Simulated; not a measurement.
H4BN, SMILES `BN` (lower singlet) (charge 0, multiplicity 1). This singlet lies 4.53 eV below the relaxed triplet at the level composite: frozen-core CCSD(T) with HF/cc-pVQZ and the correlation energy extrapolated as X^-3 from cc-pVTZ and cc-pVQZ, plus CCSDT(Q) minus CCSD(T) in cc-pVDZ // B3LYP-D3(BJ)/def2-TZVP.

Cartesian coordinates (Å):
```xyz
6

B      0.6850     0.0139    -0.0022
N     -0.7024    -0.0143     0.0023
H      1.2424     1.0436    -0.2302
H      1.2854    -0.9921     0.2219
H     -1.2379    -0.8468     0.1864
H     -1.2725     0.7957    -0.1782
```
Charge 0, multiplicity 1.

Question: Give the natural occupations of the active orbitals, the CASSCF energy and the corrected energy for frozen-core fic-MRCISD+Q@CASSCF(12e,12o)/cc-pVTZ // B3LYP-D3(BJ)/def2-TZVP.

Answer: 
```yaml
natural_occupations: 1.99, 1.98, 1.98, 1.98, 1.98, 1.97, 0.03, 0.02, 0.02, 0.02, 0.02, 0.02
CASSCF energy: -81.6673 Ha
corrected_energy: -81.8875 Ha
weight_of_the_reference: 0.942
```
